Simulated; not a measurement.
The gradient vanishes at this geometry of Al(Me)3(OH2) (point group Cs).

```xyz
16

Al     0.1322    -0.1262    -0.0411
C      1.0897     1.4058    -0.8670
H      1.8652     1.0495    -1.5545
H      1.6096     2.0333    -0.1330
H      0.4395     2.0612    -1.4580
C      1.1084    -1.2161     1.2855
H      1.6782    -0.6053     1.9935
H      1.8301    -1.8798     0.7957
H      0.4437    -1.8584     1.8725
C     -1.2910    -1.0155    -1.1037
H     -1.9000    -0.3179    -1.6904
H     -1.9753    -1.6132    -0.4895
H     -0.8528    -1.7145    -1.8251
O     -1.1351     1.0018     1.1652
H     -2.0678     0.8441     0.9682
H     -0.9746     1.9510     1.0819
```
Charge 0, spin multiplicity 1.

Minimum or saddle, according to B3LYP (VWN5)/def2-TZVP, unrestricted?

Minimum. Harmonic wavenumbers (cm⁻¹): 73, 92, 108, 109, 133, 142 (the lowest ones). No other multiplicity that converged ends lower. At this point <S²> = 0.00.
